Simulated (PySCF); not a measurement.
Gas-phase reaction: Ge2H6 + H2S + Si2H5 → 2 H3SiGeH3 + SH

Computed with PySCF and rigid-rotor harmonic-oscillator thermochemistry at 1 bar. † marks an energy on the PBE0/def2-TZVP geometry and frequencies; other levels use their own. MP2 freezes the core. 6-31G* has spherical d functions here. Open shells (unrestricted): Si2H5 (multiplicity 2), SH (multiplicity 2); the rest are closed-shell singlets. Spin-orbit splitting is ignored; it lowers the true energy and changes the entropy of SH. Ge: all electrons, no relativistic terms. Si2H5: computed as isolated molecules; such fragments, hydroxides, amides, oligomers or adducts are transient or little studied in the gas. MP2 isn't extrapolated to the basis-set limit.

HF/6-31G* gives ΔH°(298 K) = -32 kJ.

### Question
What do MP2/def2-TZVPP†, PBE0/def2-QZVP†, MP2/def2-SVP† give?

### Answer
MP2/def2-TZVPP†: 13 kJ; PBE0/def2-QZVP†: 19 kJ; MP2/def2-SVP†: 5 kJ. For scale, ΔH°(298 K) is -32 kJ at this level, 7 kJ at ωB97M-V/def2-TZVP†, and runs from -32 to 37 kJ over the 19 levels computed († marks an energy on the PBE0/def2-TZVP geometry).
